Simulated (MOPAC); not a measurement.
Job for MOPAC: AM1 on C3H6O (SMILES C1COC1).

```
AM1 1SCF PRECISE CHARGE=0 THREADS=1
C3H6O

C      0.03681221 1     0.74391888 1    -0.28577286 1
C     -1.01855753 1    -0.17762542 1     0.34943110 1
O     -0.06261978 1    -1.25514543 1     0.47992033 1
C      0.98735164 1    -0.45242397 1    -0.10752501 1
H      0.29010271 1     1.62915084 1     0.29375116 1
H     -0.15850519 1     1.03216837 1    -1.31650546 1
H     -1.85601367 1    -0.45781042 1    -0.29469702 1
H     -1.40363193 1     0.13923359 1     1.32211555 1
H      1.36846214 1    -0.89954591 1    -1.02924858 1
H      1.81659941 1    -0.30192052 1     0.58853079 1
```

It printed:

```
*******************************************************************************
 **                                                                           **
 **                              MOPAC v23.2.5                                **
 **                                                                           **
 *******************************************************************************
 ** MOPAC's Digital Object Identifier: https://doi.org/10.5281/zenodo.6511958 **
 **                                                                           **
 ** Please cite the open-source release paper for use of this MOPAC version:  **
 ** J. E. Moussa and J. J. P. Stewart (2026)                                  **
 ** MOPAC: An open-source semiempirical molecular orbital program             **
 ** J. Open Source Softw., 11(119), 8025, https://doi.org/10.21105/joss.08025 **
 *******************************************************************************

                              AM1 CALCULATION RESULTS

 *******************************************************************************
 *  AM1        - The AM1 Hamiltonian to be used
 *
 *
 *
 *                 CHARGE ON SYSTEM = 0
 *
 *
 *
 *  PRECISE    - TIGHTER CRITERIA TO BE USED
 *  1SCF       - DO 1 SCF AND THEN STOP
 *  THREADS=1  - MULTI-THREADING NOT USED
 *  T=         - A TIME OF 172800.0 SECONDS REQUESTED
 *  DUMP=N     - RESTART FILE WRITTEN EVERY 7200.0 SECONDS REQUESTED
 *******************************************************************************
AM1 1SCF PRECISE CHARGE=0 THREADS=1
 C3H6O

   ATOM   CHEMICAL          X               Y               Z
  NUMBER   SYMBOL      (ANGSTROMS)     (ANGSTROMS)     (ANGSTROMS)

     1       C          0.03681221  *   0.74391888  *  -0.28577286  *
     2       C         -1.01855753  *  -0.17762542  *   0.34943110  *
     3       O         -0.06261978  *  -1.25514543  *   0.47992033  *
     4       C          0.98735164  *  -0.45242397  *  -0.10752501  *
     5       H          0.29010271  *   1.62915084  *   0.29375116  *
     6       H         -0.15850519  *   1.03216837  *  -1.31650546  *
     7       H         -1.85601367  *  -0.45781042  *  -0.29469702  *
     8       H         -1.40363193  *   0.13923359  *   1.32211555  *
     9       H          1.36846214  *  -0.89954591  *  -1.02924858  *
    10       H          1.81659941  *  -0.30192052  *   0.58853079  *



          CARTESIAN COORDINATES

    NO.       ATOM           X           Y           Z

     1         C          0.0368      0.7439     -0.2858
     2         C         -1.0186     -0.1776      0.3494
     3         O         -0.0626     -1.2551      0.4799
     4         C          0.9874     -0.4524     -0.1075
     5         H          0.2901      1.6292      0.2938
     6         H         -0.1585      1.0322     -1.3165
     7         H         -1.8560     -0.4578     -0.2947
     8         H         -1.4036      0.1392      1.3221
     9         H          1.3685     -0.8995     -1.0292
    10         H          1.8166     -0.3019      0.5885

  H: (AM1): M.J.S. DEWAR ET AL, J. AM. CHEM. SOC. 107 3902-3909 (1985)
  C: (AM1): M.J.S. DEWAR ET AL, J. AM. CHEM. SOC. 107 3902-3909 (1985)
  O: (AM1): M.J.S. DEWAR ET AL, J. AM. CHEM. SOC. 107 3902-3909 (1985)

           Empirical Formula: C3 H6 O  =    10 atoms



      MOLECULAR POINT GROUP   :   C2v


      RHF CALCULATION, NO. OF DOUBLY OCCUPIED LEVELS = 12


 -------------------------------------------------------------------------------
 AM1 1SCF PRECISE CHARGE=0 THREADS=1
 C3H6O



     1SCF WAS SPECIFIED, SO BFGS WAS NOT USED
     SCF FIELD WAS ACHIEVED


                              AM1 CALCULATION
                                                       MOPAC v23.2.5 Linux




          FINAL HEAT OF FORMATION =        -24.09045 KCAL/MOL =    -100.79445 KJ/MOL


          COSMO AREA              =         96.10 SQUARE ANGSTROMS
          COSMO VOLUME            =         79.72 CUBIC ANGSTROMS

          IONIZATION POTENTIAL    =         10.496145 EV
          HOMO LUMO ENERGIES (EV) =        -10.496  2.948
          NO. OF FILLED LEVELS    =         12
          MOLECULAR WEIGHT        =         58.0798         POINT GROUP:  C2v

          MOLECULAR DIMENSIONS (Angstroms)

            Atom       Atom       Distance
            H     9    H     8     3.78054
            H     7    H    10     3.14312
            O     3    H     5     2.77334


          SCF CALCULATIONS        =          1





   ATOM   CHEMICAL          X               Y               Z
  NUMBER   SYMBOL      (ANGSTROMS)     (ANGSTROMS)     (ANGSTROMS)

     1       C          0.03681221  *   0.74391888  *  -0.28577286  *
     2       C         -1.01855753  *  -0.17762542  *   0.34943110  *
     3       O         -0.06261978  *  -1.25514543  *   0.47992033  *
     4       C          0.98735164  *  -0.45242397  *  -0.10752501  *
     5       H          0.29010271  *   1.62915084  *   0.29375116  *
     6       H         -0.15850519  *   1.03216837  *  -1.31650546  *
     7       H         -1.85601367  *  -0.45781042  *  -0.29469702  *
     8       H         -1.40363193  *   0.13923359  *   1.32211555  *
     9       H          1.36846214  *  -0.89954591  *  -1.02924858  *
    10       H          1.81659941  *  -0.30192052  *   0.58853079  *

                             CARTESIAN COORDINATES

   1    C        0.036812210     0.743918880    -0.285772860
   2    C       -1.018557530    -0.177625420     0.349431100
   3    O       -0.062619780    -1.255145430     0.479920330
   4    C        0.987351640    -0.452423970    -0.107525010
   5    H        0.290102710     1.629150840     0.293751160
   6    H       -0.158505190     1.032168370    -1.316505460
   7    H       -1.856013670    -0.457810420    -0.294697020
   8    H       -1.403631930     0.139233590     1.322115550
   9    H        1.368462140    -0.899545910    -1.029248580
  10    H        1.816599410    -0.301920520     0.588530790


           Empirical Formula: C3 H6 O  =    10 atoms



      MOLECULAR POINT GROUP   :   C2v


                  EIGENVALUES
 -40.58084 -30.91443 -27.42895 -21.58849 -17.51825 -17.13800 -16.49691 -13.54564
 -13.29778 -12.26506 -12.23691 -10.49615   2.94806   3.15718   3.67407   4.14676
   4.29103   4.51467   4.62599   4.93189   4.99530   5.11741


              NET ATOMIC CHARGES AND DIPOLE CONTRIBUTIONS

  ATOM NO.   TYPE          CHARGE      No. of ELECS.   s-Pop       p-Pop
    1          C          -0.219475        4.2195     1.23632     2.98316
    2          C          -0.034415        4.0344     1.23574     2.79868
    3          O          -0.271208        6.2712     1.90026     4.37095
    4          C          -0.034416        4.0344     1.23574     2.79868
    5          H           0.099387        0.9006     0.90061
    6          H           0.099391        0.9006     0.90061
    7          H           0.090225        0.9098     0.90977
    8          H           0.090143        0.9099     0.90986
    9          H           0.090225        0.9098     0.90977
   10          H           0.090143        0.9099     0.90986
 DIPOLE           X         Y         Z       TOTAL
 POINT-CHG.     0.078     1.567    -0.599     1.679
 HYBRID         0.012     0.245    -0.093     0.262
 SUM            0.091     1.812    -0.692     1.941


          ATOMIC ORBITAL ELECTRON POPULATIONS

     Atom    s        px        py        pz
    1  C   1.23632   0.96736   0.98599   1.02981
    2  C   1.23574   0.93167   0.86176   1.00525
    3  O   1.90026   1.21403   1.32620   1.83071
    4  C   1.23574   0.92155   0.88929   0.98784
    5  H   0.90061
    6  H   0.90061
    7  H   0.90977
    8  H   0.90986
    9  H   0.90977
   10  H   0.90986

 **********************
 *                    *
 * JOB ENDED NORMALLY *
 *                    *
 **********************




 == MOPAC DONE ==
```

The run finished.

Cost: about 0.020 core-seconds (a rough figure).
